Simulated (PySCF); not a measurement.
Gas-phase reaction: 2 GaH3 + 2 FO ⇌ 2 GaOH + 4 H + F2

Method: PySCF energies (xtb for GFN2) plus ideal-gas RRHO corrections (1 bar). † marks an energy on the PBE0/def2-TZVP geometry and frequencies; other levels use their own. CCSD(T) freezes the core. Open shells (unrestricted): FO (multiplicity 2, electronic degeneracy 4), H (multiplicity 2); the rest are closed-shell singlets. GFN2 has no spin-polarisation term. Spin-orbit splitting is ignored; it lowers the true energy and changes the entropy of FO. B3LYP is the form with VWN-RPA correlation. Ga: all electrons, no relativistic terms. GaH3, GaOH: computed as isolated molecules; such fragments, hydroxides, amides, oligomers or adducts are transient or little studied in the gas. CCSD(T) isn't extrapolated to the basis-set limit; its ΔH°(298 K) is 97.5 kJ in def2-SVP and 96.3 kJ in def2-TZVPP. The harmonic model lacks anharmonicity and excited electronic states, which grow with temperature; levels with a mode under 35 cm⁻¹ are left out. Warning, point group unlike the PBE0 one: GaOH (GFN2-xTB).

ΔH° and ΔS° at 298 K: B3LYP/def2-TZVP† 110 kJ, 285 J/K; CCSD(T)/def2-TZVPP† 96 kJ, 285 J/K; GFN2-xTB -231 kJ, 252 J/K; PBE/def2-TZVP† 81 kJ, 285 J/K; r2SCAN/def2-TZVP† 132 kJ, 285 J/K; LDA/def2-TZVP† 122 kJ, 285 J/K.

Task: With the heat capacities included, give log10 K (1 bar) at 800, 1000, 1200, 1600, 2500 K from B3LYP/def2-TZVP†, CCSD(T)/def2-TZVPP†, GFN2-xTB, PBE/def2-TZVP†, r2SCAN/def2-TZVP†, LDA/def2-TZVP†.

Result: 
| T (K) | B3LYP/def2-TZVP† | CCSD(T)/def2-TZVPP† | GFN2-xTB | PBE/def2-TZVP† | r2SCAN/def2-TZVP† | LDA/def2-TZVP† |
|---|---|---|---|---|---|---|
| 800 | 8.5 | 9.4 | 29.0 | 10.4 | 7.1 | 7.7 |
| 1000 | 10.2 | 10.9 | 26.2 | 11.7 | 9.1 | 9.6 |
| 1200 | 11.4 | 11.9 | 24.4 | 12.6 | 10.4 | 10.8 |
| 1600 | 12.8 | 13.2 | 22.1 | 13.7 | 12.1 | 12.4 |
| 2500 | 14.3 | 14.6 | 19.7 | 14.9 | 13.9 | 14.1 |
